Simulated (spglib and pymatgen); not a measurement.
# Nb2PdS5 in C2/m

Space group C2/m (No. 12); a = 12.432 Å, b = 3.316 Å, c = 15.675 Å, α = γ = 90.00°, β = 106.45°

```
atom  site  symmetry       x       y       z
----  ----  --------  ------  ------  ------
Nb      4i         m  0.0728  0.5000  0.1815
Nb      4i         m  0.1472  0.0000  0.3750
Pd      2a       2/m  0.0000  0.0000  0.0000
Pd      2c       2/m  0.5000  0.5000  0.5000
S       4i         m  0.3549  0.0000  0.4964
S       4i         m  0.2531  0.0000  0.6936
S       4i         m  0.1706  0.0000  0.1121
S       4i         m  0.0767  0.0000  0.8803
S       4i         m  0.4963  0.0000  0.3105
```

Generate every atomic position in the conventional cell.

32 atoms, in fractional coordinates:

| atom | x | y | z |
|---|---|---|---|
| Nb | 0.0728 | 0.5000 | 0.1815 |
| Nb | 0.4272 | 0.0000 | 0.8185 |
| Nb | 0.5728 | 0.0000 | 0.1815 |
| Nb | 0.9272 | 0.5000 | 0.8185 |
| Nb | 0.1472 | 0.0000 | 0.3750 |
| Nb | 0.3528 | 0.5000 | 0.6250 |
| Nb | 0.6472 | 0.5000 | 0.3750 |
| Nb | 0.8528 | 0.0000 | 0.6250 |
| Pd | 0.0000 | 0.0000 | 0.0000 |
| Pd | 0.5000 | 0.5000 | 0.0000 |
| Pd | 0.0000 | 0.0000 | 0.5000 |
| Pd | 0.5000 | 0.5000 | 0.5000 |
| S | 0.1451 | 0.5000 | 0.5036 |
| S | 0.3549 | 0.0000 | 0.4964 |
| S | 0.6451 | 0.0000 | 0.5036 |
| S | 0.8549 | 0.5000 | 0.4964 |
| S | 0.2469 | 0.5000 | 0.3064 |
| S | 0.2531 | 0.0000 | 0.6936 |
| S | 0.7469 | 0.0000 | 0.3064 |
| S | 0.7531 | 0.5000 | 0.6936 |
| S | 0.1706 | 0.0000 | 0.1121 |
| S | 0.3294 | 0.5000 | 0.8879 |
| S | 0.6706 | 0.5000 | 0.1121 |
| S | 0.8294 | 0.0000 | 0.8879 |
| S | 0.0767 | 0.0000 | 0.8803 |
| S | 0.4233 | 0.5000 | 0.1197 |
| S | 0.5767 | 0.5000 | 0.8803 |
| S | 0.9233 | 0.0000 | 0.1197 |
| S | 0.0037 | 0.5000 | 0.6895 |
| S | 0.4963 | 0.0000 | 0.3105 |
| S | 0.5037 | 0.0000 | 0.6895 |
| S | 0.9963 | 0.5000 | 0.3105 |

The structure is the DFT-relaxed one (GGA, GGA+U or r2SCAN) of Materials Project entry mp-1106085. By spglib and pymatgen, symprec 0.01 Å.
